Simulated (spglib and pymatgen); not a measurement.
Simulated powder pattern, Fe Kα, λ = 1.93735 Å (kinematic, ideal powder, no thermal factors, no anomalous dispersion; the 14 strongest lines at most, above 1 %, up to 2θ = 90°):

```json
[
 {"2θ (°)": "31.75", "I/Imax (%)": "12"},
 {"2θ (°)": "40.16", "I/Imax (%)": "100"},
 {"2θ (°)": "49.04", "I/Imax (%)": "16"},
 {"2θ (°)": "56.55", "I/Imax (%)": "32"},
 {"2θ (°)": "59.61", "I/Imax (%)": "4.6"},
 {"2θ (°)": "66.32", "I/Imax (%)": "1.7"},
 {"2θ (°)": "71.61", "I/Imax (%)": "19"},
 {"2θ (°)": "78.07", "I/Imax (%)": "26"},
 {"2θ (°)": "85.69", "I/Imax (%)": "12"},
 {"2θ (°)": "86.73", "I/Imax (%)": "1.7"}
]
```

Problem. Pick the candidate that matches the pattern.
A) SrCuGe, P-6m2 (No. 187), a = b = 4.1541 Å, c = 4.6702 Å, α = β = 90.00°, γ = 120.00°
B) NdCuSi, P-6m2 (No. 187), a = b = 4.1259 Å, c = 4.1362 Å, α = β = 90.00°, γ = 120.00°
C) SrCuSi, P-6m2 (No. 187), a = b = 4.0896 Å, c = 4.6679 Å, α = β = 90.00°, γ = 120.00°
D) SrCu9Sn4, I4/mcm (No. 140), a = b = 8.6958 Å, c = 12.5846 Å, α = β = γ = 90.00°

Solution. C, SrCuSi, P-6m2 (No. 187), a = b = 4.0896 Å, c = 4.6679 Å, α = β = 90.00°, γ = 120.00°

Other candidates: SrCuGe, DFT-relaxed, Materials Project mp-1218273; NdCuSi, DFT-relaxed, Materials Project mp-1220165; SrCu9Sn4, DFT-relaxed, Materials Project mp-1192662.

The structure is the DFT-relaxed one (GGA, GGA+U or r2SCAN) of Materials Project entry mp-1218268. Worked out with spglib and pymatgen to 0.01 Å.
